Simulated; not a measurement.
# Stack of 2H-WS2 under Ta2CCl2 MXene, unshifted in a perpendicular field, part 5 of 5

What dipole does a perpendicular field induce in the stack of 2H-WS2 under Ta2CCl2 MXene, unshifted? A positive field points along +c.

Plane-wave DFT, PBE-D3(BJ), built-in PAW (the session's first sound run).

So far. Step 25 (Response at this level): The induced dipole is that of a conductor 13.30 Å thick. Step 26 (Varying the input: scf.occupations.width = 0.01): Of the bands kept, 3 cross the Fermi level on this path.

## (27) The same run with other settings

This step: plane-wave DFT, PBE-D3(BJ), built-in PAW, but for the change named below.

Another changed input: it repeats the earlier run at 0.05 V/Å with magnetization to spin_polarized: true and hamiltonian.dispersion from d3bj to d3bjatm.

input.yaml

```yaml
crystal:
  lattice:
    - [3.233708859, 0.0, 0.0]
    - [-1.6168544295, 2.8004740204, 0.0]
    - [0.0, 0.0, 30.3839760579]
  atoms:
    - { symbol: S, position: [0.3333333333, 0.6666666667, 0.2962087642], spin: -2.0 }
    - { symbol: W, position: [0.0, 0.0, 0.3471948574], spin: -1.0 }
    - { symbol: S, position: [0.3333333333, 0.6666666667, 0.3980967971], spin: 2.0 }
    - { symbol: Cl, position: [0.3333333333, 0.6666666667, 0.5115932127], spin: 0.5 }
    - { symbol: Ta, position: [0.6666666667, 0.3333333333, 0.5715102248], spin: -1.0 }
    - { symbol: C, position: [0.0, 0.0, 0.6075533383], spin: 2.0 }
    - { symbol: Ta, position: [0.3333333333, 0.6666666667, 0.6434635715], spin: 4.0 }
    - { symbol: Cl, position: [0.6666666667, 0.3333333333, 0.7037912358], spin: 2.0 }
kpoints:
  mp_grid: { grid: [18, 18, 1] }
  band_path:
    path: [[0, 0, 0], [0.5, 0, 0], [0.33333333, 0.33333333, 0], [0, 0, 0]]
    npoints: 16
hamiltonian:
  xc: pbe
  dispersion: d3bjatm
scf:
  occupations: { method: fermi_dirac, width: 0.02585 }
  convergence: { dr2_threshold: 1.0e-10 }
efield:
  axis: 3
  dipole_correction: true
  ramp_position: 0.97
  ramp_width: 0.06
  amplitude: 0.05
output:
  write_potential: true
  write_density: true
  volumetric_format: npy
magnetization:
  spin_polarized: true
```

Command:

```sh
dft run input.yaml --threads 4 --pin off --max-ram 6144MiB --backend cpu --events-out ev --progress --plain --runs-dir out
```

Numbers of over 12 decimals in the logs are rounded to 6 here.

The program printed:

```text
Warning: where an SCF of this run starts from atoms to list the orders of its open shells, Ta (site 6, from 0) starts with 3.00 μB on its 5d shell, in the place of the 4.00 μB that the deck gives it: its open shells can hold no more by Hund's first rule. To start from spheres of the given moment, type scf.initial_density.shell_occupations: []
[...]
Crystal: 8 atoms, lattice volume = 275.155 Å³
Basis set: ecut = 420 eV, 5477 PW (Γ)
Bands: 51, of which v1, the nominal top of the filled ones, is band 35 counted from 1 (34 counted from 0)
Symmetry: 6 space group operations
k-points: 37 of 324 (time reversal used)
[...]
Starting moments: Σ|m| = 14.5 μB on 8 of 8 sites
[...]
SCF iter   1: F=—  HF=-34468.214378 eV  |F-HF|=—  |Δ(HF+E_count)|=         —  Δρ=4.98e-2 (↑3.96e-2 ↓4.98e-2)  dr2=9.06e0  dr2_m=4.40e0  M=0.260 μB ∫|m|=0.851 μB  β_m=0.32  ethr=3.10e-3  p=0.036 e·Å  D=2.38e-2 V/Å  ΔV_dip=-0.72 eV  dr2_dipole=1.68e-3  V_vac-E_F(+/−)=5.61/4.93 eV  ⟨swp⟩=10.5  Hψ=20918  notcnv=0  defer=22
[...]
spin=Collinear: Resta preconditioning applied to the charge; magnetization (m = ρ↑ − ρ↓) channel mixes plain (no charge-response kernel on spin).
SCF iter   2: F=—  HF=-34470.016010 eV  |F-HF|=—  |Δ(HF+E_count)|=    1.80e0  Δρ=3.40e-2 (↑2.80e-2 ↓3.40e-2)  dr2=2.90e0  dr2_m=2.12e0  M=0.143 μB ∫|m|=0.693 μB  β_m=0.56  ethr=3.10e-3  p=0.029 e·Å  D=1.91e-2 V/Å  ΔV_dip=-0.58 eV  dr2_dipole=3.86e-2  V_vac-E_F(+/−)=4.68/3.87 eV  ⟨swp⟩=3.1  Hψ=6798  notcnv=0  defer=593
[...]
spin=Collinear: LDOS preconditioning applied to the charge; magnetization (m = ρ↑ − ρ↓) channel mixes plain (no charge-response kernel on spin).
density mixer auto → msr1: a metal under ldos (density of states about μ 0.49 of a free-electron gas's, 20 screened modes)
SCF iter   3: F=—  HF=-34472.904144 eV  |F-HF|=—  |Δ(HF+E_count)|=    2.89e0  Δρ=8.23e-3 (↑8.23e-3 ↓5.78e-3)  dr2=4.29e0  dr2_m=7.93e-2  M=-0.023 μB ∫|m|=0.262 μB  β_m=0.69  ethr=3.10e-3  p=0.030 e·Å  D=1.94e-2 V/Å  ΔV_dip=-0.59 eV  dr2_dipole=1.86e0  V_vac-E_F(+/−)=4.13/3.33 eV  ⟨swp⟩=3.4  Hψ=7185  notcnv=0  defer=586
[...]
SCF iter  21: F=-34472.860010 eV  HF=-34472.860010 eV  |F-HF|=1.09e-10  |Δ(HF+E_count)|=  2.18e-11  Δρ=1.24e-8 (↑1.24e-8 ↓1.09e-8)  dr2=1.94e-12  dr2_m=1.91e-13  M=-0.000 μB ∫|m|=0.000 μB  ethr=1.00e-12  p=0.061 e·Å  D=4.01e-2 V/Å  ΔV_dip=-1.22 eV  dr2_dipole=4.37e-13  V_vac-E_F(+/−)=3.92/3.75 eV  ⟨swp⟩=15.0  Hψ=17428  notcnv=0
SCF 1 converged in 21 iterations: F = -34472.860010 eV  dr2 = 1.94e-12
[...]
WARN: the starting moments were not kept: the SCF closed with an absolute magnetisation of 1.0e-6 μB, where they sum to 14.5 μB in size (8 sites). That is at most 0.1 of that sum. Measured as dr2_m measures the in/out step, that magnetisation stands 7.3e-14 eV from none, at or under the dr2_threshold of 1.0e-10 eV: it is no larger than a step whose dr2_m would equal this threshold. The system may hold no moment; this [...]
[...]
SCF converged after 21 iterations
Magnetization: -0.0000 μB (35.0000 up, 35.0000 down)
Absolute magnetization: 0.0000 μB (∫|ρ↑−ρ↓|, with the PAW one-centre terms)
[...]
Per-site moments (μB) at R_I (Å): [(-2.7901319260089257e-8, 1.000729), (-1.4552391162953557e-8, 1.000056), (6.779391009550915e-8, 1.000056), (1.4960778166328095e-10, 1.075661), (6.450818605793717e-8, 0.892845), (1.5314242848807619e-7, 0.892003), (-1.0860586227651722e-7, 0.892003), (-1.161438012797621e-8, 1.079261)]
Free energy (F): -34472.860010 eV
[...]
Internal energy: -34472.857819 eV  (E = F + TS)
E sigma→0 (E₀):  -34472.858915 eV
Entropy (-TS):   -0.002191 eV (-0.274 meV/atom)
Fermi energy:    4.568737 eV
Dipole field:    D = 0.040053 V/Å  (p = 0.060905 e·Å, saw-weighted, corrected)
Work function:   not extracted (applied field tilts the vacuum); planar V_es + V_field profile in the machine report
[...]
--- Band table (eV; the first three rows and the last of 74) ---
  k-point 0 ↑: bands = [... 31 lower, 1.1266, 2.8365, 2.8365, 3.0552, 3.8200, 5.6329, 5.6329, 5.6603, ... 12 higher]
  k-point 1 ↑: bands = [... 31 lower, 1.3845, 2.7655, 2.9258, 3.0201, 3.8427, 5.4676, 5.6035, 5.6470, ... 12 higher]
  k-point 2 ↑: bands = [... 31 lower, 1.5539, 2.5201, 2.8966, 3.1651, 3.9124, 5.2334, 5.5218, 5.5507, ... 12 higher]
  k-point 36 ↓: bands = [... 31 lower, 0.6559, 2.8568, 3.4967, 3.9447, 3.9616, 4.4739, 6.0897, 6.3163, ... 12 higher]
```

Elapsed: 3 min, on 4 threads of Arm Neoverse V1, shared host; peak memory 1.4 GiB.

This step gave:

| Item | Value |
| --- | --- |
| energy at zero smearing | -34472.8589 eV |
| dipole along the normal | 0.06091 e·Å |

Deep bands are left out, so band numbers here count from the lowest band kept and differ from the log's. The electronic bands at the labelled points (eV, zero at the Fermi level; # counts the bands kept):

```
  point  up #18  up #19  up #20  up #21  down #18  down #19  down #20  down #21
      Γ   -1.51   -0.75    1.06    1.06     -1.51     -0.75      1.06      1.06
halfway   -0.39   -0.36    0.56    0.79     -0.39     -0.36      0.56      0.79
      M    0.95    1.41    1.51    1.63      0.95      1.41      1.51      1.63
halfway    0.19    0.63    0.88    1.65      0.19      0.63      0.88      1.65
      K   -0.62   -0.61   -0.09    1.52     -0.62     -0.61     -0.09      1.52
halfway   -1.52    0.36    0.60    1.04     -1.52      0.36      0.60      1.04
      Γ   -1.51   -0.75    1.06    1.06     -1.51     -0.75      1.06      1.06
```

| quantity | this run | earlier run | difference |
| --- | --- | --- | --- |
| dipole along the normal (e·Å) | 0.06091 | 0.06090 | 5.8e-6 |

The dipole moves by under 0.5 % or 5e-5 e·Å. The run took 21 SCF cycles against 19.

Of the bands kept, 6 cross the Fermi level on this path, both spins counted.

## (28) Results

| Item | Value |
| --- | --- |
| gap without field | none |
| work function, upper face | 3.59 eV |
| step between the vacuum levels | -0.533 eV |
| equivalent conductor thickness, atoms held | 13.7 Å |
| equivalent conductor thickness, atoms relaxed | 14.1 Å |
| equivalent conductor thickness, LDA | 13.7 Å |
| equivalent conductor thickness, PBE | 13.7 Å |
| equivalent conductor thickness, r2SCAN | 13.7 Å |
| equivalent conductor thickness, HSE06 | 13.3 Å |

The induced dipole equals that of a perfect conductor 13.70 Å thick, while the outer atoms lie 12.38 Å apart. The two faces differ: the vacuum level above lies 0.53 eV lower than the one below. Letting the atoms follow the field adds 0.36 Å to the equivalent conductor thickness: the ionic part of the response. Across the functionals the thickness runs from 13.30 to 13.72 Å; those runs use a coarser k-mesh, so they are to be compared with each other. There is no gap over 0.03 eV, with or without the field. The main runs have no spin polarisation; a magnetic state could lie lower and would change these results. Spin-orbit coupling is left out, which matters for the bands of elements this heavy. The MXene's terminations sit over the metal atoms of its far layer; the site over carbon or nitrogen, which some compounds prefer, was not run.

[Logs are printed without paths, hosts, clocks, repeated set-up lines and the standing remarks that a program may print on its own settings, such as how far it seeks lower states.]

[Hosts, paths, dates, database ids (printed as entryN), source tags and the programs' standing remarks are cut or masked in the printed files.]

[Maps of the electrostatic potential energy from the program leave out the sawtooth potential of an applied field or a dipole correction, so their vacuum need not be flat; planar profiles and work functions include it.]
